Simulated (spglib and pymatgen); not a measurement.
This cell was written in a non-standard basis with a shifted origin.

```xyz
22
Lattice="5.2451 -5.7596 -2.1820 -1.4747 2.4692 4.9341 -5.5148 -1.4962 5.6896" Properties=species:S:1:pos:R:3 pbc="T T T"
H      1.5055    -1.5319     0.9238
H      2.3851    -5.6995     0.6618
H     -0.8811     1.5398     3.6949
H     -3.4897    -0.8778     5.6239
H     -2.0760    -3.7009     8.1540
H     -1.1354    -1.9830     5.8804
H      0.5649    -3.2498     3.1973
H     -1.1570    -4.0799     4.6870
H     -2.3259     1.4046     5.6359
H      0.5865    -1.1529     4.3908
H     -1.4809    -2.0025     3.4819
H     -4.9345    -1.0130     7.5648
Li     2.1690    -3.6358     1.5889
Li    -0.7213    -3.8130     6.6493
Li    -2.9022    -2.9093     4.7917
Li     0.9161    -4.9698     4.4124
Li    -1.4866    -0.2629     4.6654
Li     3.8064    -4.7926    -0.6480
Li    -2.7395    -1.5970     7.4888
Li     0.1508    -1.4197     2.4285
Ru    -0.2853    -2.6164     4.5389
Ru    -4.9278    -1.7193     6.0076
```

Determine the space group and list the independent atoms.

Trigonal, point group -3m, Pearson symbol hR22; the primitive cell holds 22 atoms. Sites, in one of the equivalent choices of origin:

Space group R-3c, hexagonal axes (No. 167); a = b = 8.0898 Å, c = 9.8599 Å, α = β = 90.00°, γ = 120.00°

```
atom  site  symmetry       x       y       z
----  ----  --------  ------  ------  ------
Li      6a        32  0.0000  0.0000  0.2500
Li     18e        .2  0.3848  0.3848  0.2500
H      36f         1  0.1888  0.1484  0.1006
Ru      6b       -3.  0.0000  0.0000  0.0000
```

Coordinates from mp-642847 of the Materials Project (computed, not measured). (spglib and pymatgen; tolerance 0.01 Å.)
